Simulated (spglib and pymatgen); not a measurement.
Space group P-3m1 (No. 164); a = 3.788 Å, b = 3.788 Å, c = 5.821 Å, α = 90.00°, β = 90.00°, γ = 120.00°

```json
[
 {"atom": "Eu", "site": "2d", "symmetry": "3m.", "x": "0.3333", "y": "0.6667", "z": "0.2424"},
 {"atom": "O", "site": "1a", "symmetry": "-3m.", "x": "0.0000", "y": "0.0000", "z": "0.0000"},
 {"atom": "O", "site": "2d", "symmetry": "3m.", "x": "0.6667", "y": "0.3333", "z": "0.3489"}
]
```

All O atoms are moved by 0.15 Å along [001], the rest is kept.

Q: Which space group has the crystal after this change?

A: Trigonal, point group 3m (order 6, from 12), Pearson symbol hP5. Sites in one of the equivalent settings:

Space group P3m1 (No. 156); a = 3.7883 Å, b = 3.7883 Å, c = 5.8208 Å, α = 90.00°, β = 90.00°, γ = 120.00°

```json
[
 {"atom": "Eu", "site": "1c", "symmetry": "3m.", "x": "0.6667", "y": "0.3333", "z": "0.7576"},
 {"atom": "Eu", "site": "1b", "symmetry": "3m.", "x": "0.3333", "y": "0.6667", "z": "0.2424"},
 {"atom": "O", "site": "1a", "symmetry": "3m.", "x": "0.0000", "y": "0.0000", "z": "0.0258"},
 {"atom": "O", "site": "1c", "symmetry": "3m.", "x": "0.6667", "y": "0.3333", "z": "0.3747"},
 {"atom": "O", "site": "1b", "symmetry": "3m.", "x": "0.3333", "y": "0.6667", "z": "0.6769"}
]
```

Structure: Materials Project mp-1017564, relaxed with DFT. (spglib and pymatgen; tolerance 0.01 Å.)
